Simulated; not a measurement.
# Gate voltage at the highest density: Al2Se2 monolayer

A layer charged from one gate needs a voltage that grows with the carrier density; the slope is e over the total capacitance.

Set-up. Plane waves with PAW datasets (the program's set soft_2), PBE-D3(BJ); isolated slab, charged sheet 6 Å from the outer atoms behind model barriers, atoms held, Fermi-Dirac smearing of 0.02585 eV. The voltage is that of the gate against the layer's Fermi level, from the uncharged case, which has a gap of 2.04 eV.

| run | added electrons (10¹³ per cm²) | gate voltage (V) |
| --- | --- | --- |
| run 1 | −1.00 | −1.87 |
| run 2 | −2.00 | −2.78 |
| run 3 | −4.00 | −4.61 |
| run 4 | −7.00 | −7.36 |
| run 5 | −11.00 | ? |

**Question.** What value belongs in the row marked “?”, and how far can the other rows tell?

A least-squares line through the 4 rows shown has slope 0.9152 and intercept −0.9518; no row lies more than 0.01 V off it. The capacitance is 1.602/0.9152 = 1.75 µF/cm², against 1.48 µF/cm² for plates 6 Å apart in vacuum; it is the larger, as where the added charge has its centre outside the outer atoms (not examined here). The intercept is mostly the shift of the Fermi level from inside the gap to the band edge. At −11.00 it gives 0.9152 × (−11.00) + (−0.9518) = −11.02 V, beyond the rows fitted. Rounding and scatter of the rows alone allow about ±0.012 V there.

The run itself gives −11.04 V: a miss of −0.02 V, or 0.2 % of the value. The capacitance falls a little towards the highest density.

**Limits.** The gates are model sheets, not atoms, and low densities sample few k-points.

Wall times in the study that this comes from, which may hold more runs than are used here (PBE-D3(BJ), AlSe, 4 atoms, cutoff 420 eV), all on 4 threads of Intel Xeon Platinum 8488C (Sapphire Rapids), shared host:

| run | charge | k-mesh | wall time |
| --- | --- | --- | --- |
| cell relaxation | 0 | 12×12×1 | 33 s |
| SCF, bands and DOS | 0 | 42×42×1 | 65 s |
| SCF | +0.012073 | 42×42×1 | 63 s |
| SCF | +0.024147 | 42×42×1 | 63 s |
| SCF | +0.048293 | 42×42×1 | 68 s |
| SCF | +0.084513 | 42×42×1 | 72 s |
| SCF | +0.132806 | 42×42×1 | 76 s |
| SCF, bands and DOS | -0.024147 | 42×42×1 | 78 s |
| SCF, bands and DOS | -0.07244 | 42×42×1 | 62 s |
